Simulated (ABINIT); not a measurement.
**ABINIT run on SnO (P4/nmm, 4 atoms in the cell): self-consistent single point**

Method: PBE, norm-conserving pseudopotentials (PseudoDojo nc-sr-05 PBE standard) (plane waves; ABINIT 10.0.3).

Input as run:

```
# SnO, PseudoDojo nc-sr-05 PBE standard
pp_dirpath "./"
pseudos "Sn.upf, O.upf"
acell 3*1.0
rprim
         7.1644430672    0.0000000000    0.0000000000
         0.0000000000    7.1644430672    0.0000000000
         0.0000000000    0.0000000000    9.1252380120
natom 4
ntypat 2
znucl 50 8
typat 1 1 2 2
xred
         0.5000000000    0.0000000000    0.7620000000
         0.0000000000    0.5000000000    0.2380000000
         0.5000000000    0.5000000000    0.0000000000
         0.0000000000    0.0000000000    0.0000000000
ecut 1143 eV
ixc 11
occopt 3
tsmear 0.00073499
nband 27
kptopt 1
ngkpt 7 7 6
nshiftk 1
shiftk 0 0 0
nstep 50
tolvrs 1.0e-10
prtwf 0
prtden 0
enunit 2
```

Output, abridged:

```
 Symmetries : space group P4/n m m (#129); Bravais tP (primitive tetrag.)

 -outvars: echo values of preprocessed input variables --------
            acell      1.0000000000E+00  1.0000000000E+00  1.0000000000E+00 Bohr
             ecut      4.20044789E+01 Hartree
           enunit           2
              ixc          11
         kptrlatt        7    0    0      0    7    0      0    0    6
          kptrlen      5.01511015E+01
            natom           4
            nband          27
            ngfft          45      45      54
             nkpt          40
            nstep          50
             nsym          16
           ntypat           2
           occopt           3
            rprim      7.1644430672E+00  0.0000000000E+00  0.0000000000E+00
                       0.0000000000E+00  7.1644430672E+00  0.0000000000E+00
                       0.0000000000E+00  0.0000000000E+00  9.1252380120E+00
          spgroup         129
           tolvrs      1.00000000E-10
           tsmear      7.34990000E-04 Hartree
            typat      1  1  2  2
             xred      5.0000000000E-01  0.0000000000E+00  7.6200000000E-01
                       0.0000000000E+00  5.0000000000E-01  2.3800000000E-01
                       5.0000000000E-01  5.0000000000E-01  0.0000000000E+00
                       0.0000000000E+00  0.0000000000E+00  0.0000000000E+00
            znucl       50.00000    8.00000

== DATASET  1 ==================================================================

 Exchange-correlation functional for the present dataset will be:
  GGA: Perdew-Burke-Ernzerhof functional - ixc=11
 Citation for XC functional:
  J.P.Perdew, K.Burke, M.Ernzerhof, PRL 77, 3865 (1996)

 Real(R)+Recip(G) space primitive vectors, cartesian coordinates (Bohr,Bohr^-1):
 R(1)=  7.1644431  0.0000000  0.0000000  G(1)=  0.1395782  0.0000000  0.0000000
 R(2)=  0.0000000  7.1644431  0.0000000  G(2)=  0.0000000  0.1395782  0.0000000
 R(3)=  0.0000000  0.0000000  9.1252380  G(3)=  0.0000000  0.0000000  0.1095862
 Unit cell volume ucvol=  4.6839157E+02 bohr^3
 Angles (23,13,12)=  9.00000000E+01  9.00000000E+01  9.00000000E+01 degrees

 getcut: wavevector=  0.0000  0.0000  0.0000  ngfft=  45  45  54
         ecut(hartree)=     42.004   => boxcut(ratio)=   2.02832

12 -101130 3 -1 1640                          pspcod,pspxc,lmax,lloc,mmax
     nproj     2     2     2     2

12 -101130 2 -1 936                           pspcod,pspxc,lmax,lloc,mmax
     nproj     2     2     1     0

   4.91082430E+03                                ecore*ucvol(ha*bohr**3)

_setup2: Arith. and geom. avg. npw (full set) are    6090.908    6090.896

--- !BeginCycle
solver: {iscf: 7, nstep: 50, nline: 4, wfoptalg: 0, }
tolerances: {tolvrs: 1.00E-10, }
...

     iter   Etot(hartree)      deltaE(h)  residm     vres2
 ETOT  1  -190.04000090521    -1.900E+02 3.211E-01 1.708E+03
 ETOT  2  -190.12471469709    -8.471E-02 1.407E-02 3.105E+03
 ETOT  3  -190.76008402484    -6.354E-01 7.999E-03 1.055E+02
 ETOT  4  -190.76789120300    -7.807E-03 3.786E-02 5.115E+01
 ETOT  5  -190.77099622560    -3.105E-03 2.343E-03 9.264E+00
 ETOT  6  -190.77259863910    -1.602E-03 1.295E-03 1.639E-01
   [... 2 lines left out ...]
 ETOT  9  -190.77262920784    -1.586E-06 8.077E-05 1.137E-04
 ETOT 10  -190.77262922647    -1.863E-08 6.789E-05 3.768E-06
 ETOT 11  -190.77262922771    -1.236E-09 7.899E-05 4.967E-08
 ETOT 12  -190.77262922772    -1.597E-11 4.853E-05 6.252E-10
 ETOT 13  -190.77262922772     2.359E-12 7.673E-05 5.778E-12

 At SCF step   13       vres2   =  5.78E-12 < tolvrs=  1.00E-10 =>converged.

 Cartesian components of stress tensor (hartree/bohr^3)
  sigma(1 1)= -1.90596868E-04  sigma(3 2)=  0.00000000E+00
  sigma(2 2)= -1.90596868E-04  sigma(3 1)=  0.00000000E+00
  sigma(3 3)= -1.36086890E-04  sigma(2 1)=  0.00000000E+00

 ----iterations are completed or convergence reached----

 reduced coordinates (array xred) for    4 atoms
       0.500000000000      0.000000000000      0.762000000000
       0.000000000000      0.500000000000      0.238000000000
       0.500000000000      0.500000000000      0.000000000000
       0.000000000000      0.000000000000      0.000000000000
 cartesian forces (eV/Angstrom) at end:
    1      0.00000000000000     0.00000000000000    -0.47654805542058
    2     -0.00000000000000    -0.00000000000000     0.47654805542058
    3      0.00000000000000     0.00000000000000    -0.00000000000000
    4      0.00000000000000     0.00000000000000     0.00000000000000
 frms,max,avg= 1.9454993E-01 4.7654806E-01   0.000E+00  0.000E+00  0.000E+00 e/A
 length scales=  1.000000000000  1.000000000000  1.000000000000 bohr
              =  0.529177208590  0.529177208590  0.529177208590 angstroms
 Fermi (or HOMO) energy (hartree) =   0.12477   Average Vxc (hartree)=  -0.38580
 Eigenvalues (hartree) for nkpt=  40  k points:
 kpt#   1, nband= 27, wtk=  0.00340, kpt=  0.0000  0.0000  0.0000 (reduced coord)
  -0.69129   -0.67522   -0.67522   -0.67464   -0.67344   -0.67314   -0.67143   -0.67103
  -0.67035   -0.67035   -0.62680   -0.52619   -0.16472   -0.12848   -0.11368   -0.11368
  -0.01085    0.00093    0.00093    0.12093    0.19964    0.28216    0.29108    0.29108
   0.33109    0.33109    0.36671
      occupation numbers for kpt#   1
   2.00000    2.00000    2.00000    2.00000    2.00000    2.00000    2.00000    2.00000
   2.00000    2.00000    2.00000    2.00000    2.00000    2.00000    2.00000    2.00000
   2.00000    2.00000    2.00000    1.98938    0.00000    0.00000    0.00000    0.00000
   0.00000    0.00000    0.00000
 prteigrs : prtvol=0 or 1, do not print more k-points.

 Fermi (or HOMO) energy (eV) =   3.39527   Average Vxc (eV)= -10.49810
 Eigenvalues (   eV  ) for nkpt=  40  k points:
 kpt#   1, nband= 27, wtk=  0.00340, kpt=  0.0000  0.0000  0.0000 (reduced coord)
 -18.81108  -18.37377  -18.37377  -18.35785  -18.32526  -18.31708  -18.27052  -18.25959
 -18.24121  -18.24121  -17.05597  -14.31828   -4.48228   -3.49602   -3.09351   -3.09351
  -0.29523    0.02542    0.02542    3.29061    5.43249    7.67802    7.92066    7.92066
   9.00938    9.00938    9.97872
 prteigrs : prtvol=0 or 1, do not print more k-points.

--- !EnergyTerms
comment             : Components of total free energy in Hartree
kinetic             :  1.16554887813282E+02
hartree             :  4.80458896731713E+01
xc                  : -5.25997432882049E+01
Ewald energy        : -1.18463955334242E+02
psp_core            :  1.04844420489062E+01
local_psp           : -1.10886727271822E+02
non_local_psp       : -8.39074223713089E+01
internal            : -1.90772628730217E+02
'-kT*entropy'       : -4.97501917438529E-07
total_energy        : -1.90772629227719E+02
total_energy_eV     : -5.19118724389693E+03
band_energy         : -1.67396700259883E+01
...

-Cartesian components of stress tensor (GPa)         [Pressure=  5.0730E+00 GPa]
- sigma(1 1)= -5.60755251E+00  sigma(3 2)=  0.00000000E+00
- sigma(2 2)= -5.60755251E+00  sigma(3 1)=  0.00000000E+00
- sigma(3 3)= -4.00381386E+00  sigma(2 1)=  0.00000000E+00

 Calculation completed.
```

The run converged in 13 iterations.

The starting cell has typed, rounded lattice constants, without a prior relaxation at this level. Its lattice was rescaled by a random factor within 2.5 % of one. With a pressure of about 5 GPa the cell is away from its equilibrium volume at this level.

Cost on one core of a shared machine: roughly 7 min.
